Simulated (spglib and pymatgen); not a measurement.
Total pair distribution g(r) of the ideal crystal, all pairs weighted alike, broadened by a Gaussian of σ = 0.08 Å:

```json
[
 {"r (Å)": "1.6", "g(r)": "0.00"},
 {"r (Å)": "1.7", "g(r)": "0.02"},
 {"r (Å)": "1.8", "g(r)": "0.51"},
 {"r (Å)": "1.9", "g(r)": "3.27"},
 {"r (Å)": "2.0", "g(r)": "4.42"},
 {"r (Å)": "2.1", "g(r)": "1.26"},
 {"r (Å)": "2.2", "g(r)": "0.08"},
 {"r (Å)": "2.3", "g(r)": "0.00"},
 {"r (Å)": "2.4", "g(r)": "0.02"},
 {"r (Å)": "2.5", "g(r)": "0.29"},
 {"r (Å)": "2.6", "g(r)": "0.95"},
 {"r (Å)": "2.7", "g(r)": "0.69"},
 {"r (Å)": "2.8", "g(r)": "0.68"},
 {"r (Å)": "2.9", "g(r)": "2.19"},
 {"r (Å)": "3.0", "g(r)": "1.75"},
 {"r (Å)": "3.1", "g(r)": "0.46"},
 {"r (Å)": "3.2", "g(r)": "0.65"},
 {"r (Å)": "3.3", "g(r)": "1.02"},
 {"r (Å)": "3.4", "g(r)": "2.29"},
 {"r (Å)": "3.5", "g(r)": "2.40"},
 {"r (Å)": "3.6", "g(r)": "1.49"},
 {"r (Å)": "3.7", "g(r)": "1.00"},
 {"r (Å)": "3.8", "g(r)": "0.30"},
 {"r (Å)": "3.9", "g(r)": "0.39"},
 {"r (Å)": "4.0", "g(r)": "0.35"},
 {"r (Å)": "4.1", "g(r)": "0.07"},
 {"r (Å)": "4.2", "g(r)": "0.07"},
 {"r (Å)": "4.3", "g(r)": "0.58"},
 {"r (Å)": "4.4", "g(r)": "1.13"},
 {"r (Å)": "4.5", "g(r)": "1.10"},
 {"r (Å)": "4.6", "g(r)": "1.44"},
 {"r (Å)": "4.7", "g(r)": "1.27"},
 {"r (Å)": "4.8", "g(r)": "1.47"},
 {"r (Å)": "4.9", "g(r)": "1.10"},
 {"r (Å)": "5.0", "g(r)": "1.23"},
 {"r (Å)": "5.1", "g(r)": "1.79"},
 {"r (Å)": "5.2", "g(r)": "1.45"},
 {"r (Å)": "5.3", "g(r)": "1.23"},
 {"r (Å)": "5.4", "g(r)": "0.83"},
 {"r (Å)": "5.5", "g(r)": "0.35"},
 {"r (Å)": "5.6", "g(r)": "0.17"},
 {"r (Å)": "5.7", "g(r)": "0.20"},
 {"r (Å)": "5.8", "g(r)": "1.00"},
 {"r (Å)": "5.9", "g(r)": "1.37"},
 {"r (Å)": "6.0", "g(r)": "0.76"}
]
```

Question: Pick the candidate that matches the pair distribution.
A) NaCuO2, C2/m (No. 12), a = 6.3480 Å, b = 2.7363 Å, c = 6.0512 Å, α = γ = 90.00°, β = 120.45°
B) ScCuO2, P6₃/mmc (No. 194), a = b = 3.2214 Å, c = 11.3801 Å, α = β = 90.00°, γ = 120.00°
C) Cr2CuO4, Fd-3m, origin choice 1 (No. 227), a = b = c = 8.3001 Å, α = β = γ = 90.00°
D) NaCrO2, R-3m, hexagonal axes (No. 166), a = b = 2.9908 Å, c = 15.7623 Å, α = β = 90.00°, γ = 120.00°

Answer: C, Cr2CuO4, Fd-3m, origin choice 1 (No. 227), a = b = c = 8.3001 Å, α = β = γ = 90.00°

Other candidates: NaCuO2, DFT-relaxed, Materials Project mp-4541; NaCrO2, DFT-relaxed, Materials Project mp-578604; ScCuO2, DFT-relaxed, Materials Project mp-3642.

Structure: Materials Project mp-504573, relaxed with DFT. Worked out with spglib and pymatgen to 0.01 Å.
